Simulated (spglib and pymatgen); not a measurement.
## Hf2Rh in Fd-3m

Space group Fd-3m, origin choice 1 (No. 227); a = 12.280 Å, b = 12.280 Å, c = 12.280 Å, α = 90.00°, β = 90.00°, γ = 90.00°

```json
[
 {"atom": "Hf", "site": "16d", "symmetry": ".-3m", "x": "0.6250", "y": "0.6250", "z": "0.6250"},
 {"atom": "Hf", "site": "48f", "symmetry": "2.mm", "x": "0.0000", "y": "0.0000", "z": "0.1862"},
 {"atom": "Rh", "site": "32e", "symmetry": ".3m", "x": "0.4032", "y": "0.4032", "z": "0.4032"}
]
```

Q: Decompose the zone-centre vibrations into irreducible representations and say which are IR or Raman active.

A: Point group m-3m, 24 atoms in the primitive cell, 72 modes. Γ = 2A1g + 2Eg + 3T1g + 5T2g + 3A2u + 3Eu + 7T1u + 4T2u. Acoustic: T1u. IR active: 6T1u. Raman active: 2A1g + 2Eg + 5T2g. Silent: 3T1g + 3A2u + 3Eu + 4T2u. (Labels as in phonopy's character tables, standard setting.)

Coordinates from mp-1190626 of the Materials Project (computed, not measured). Analysis: spglib and pymatgen, 0.01 Å.
